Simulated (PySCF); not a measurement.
Gas-phase reaction: 3 NH₃ + 2 C₃H₆ (propylene) ⇌ 3 (CH₃)₂NH

Computed with PySCF (xtb for GFN2) and rigid-rotor harmonic-oscillator thermochemistry at 1 bar. † marks an energy on the PBE0/def2-TZVP geometry and frequencies; other levels use their own. MP2 and CCSD(T) freeze the core. 6-31G* has spherical d functions here. All species are closed-shell singlets. B3LYP is the form with VWN-RPA correlation. MP2 isn't extrapolated to the basis-set limit; its ΔH°(298 K) is -16.0 kJ in def2-SVP and 36.5 kJ in def2-TZVPP. CCSD(T) isn't extrapolated to the basis-set limit; its ΔH°(298 K) is -11.2 kJ in def2-SVP and 41.3 kJ in def2-TZVPP. The harmonic model lacks anharmonicity and excited electronic states, which grow with temperature; levels with a mode under 35 cm⁻¹ are left out. Internal rotation in C₃H₆ (propylene), (CH₃)₂NH is treated as a harmonic vibration of one conformer, which makes the entropy rough.

| level | ΔE electronic, kJ | ΔH°(298 K), kJ | ΔS°(298 K), J/K | ΔG°(2000 K), kJ |
|---|---|---|---|---|
| B3LYP/def2-TZVP† | 21 | 45 | -292 | 629 |
| CCSD(T)/def2-SVP† | -35 | -11 | -292 | 573 |
| GFN2-xTB | -261 | -239 | -295 | 348 |
| HF/6-31G* | -56 | -27 | -294 | 567 |
| MP2/def2-SVP† | -40 | -16 | -292 | 568 |
| PBE/def2-SVP | -73 | -50 | -295 | 536 |
| PBE/def2-TZVP† | -5 | 19 | -292 | 603 |
| PBE0/def2-QZVP† | -8 | 16 | -292 | 600 |
| r2SCAN/def2-TZVP† | -6 | 18 | -292 | 602 |
ΔH° is lowest at GFN2-xTB and highest at B3LYP/def2-TZVP†. No reference value is set beside these.
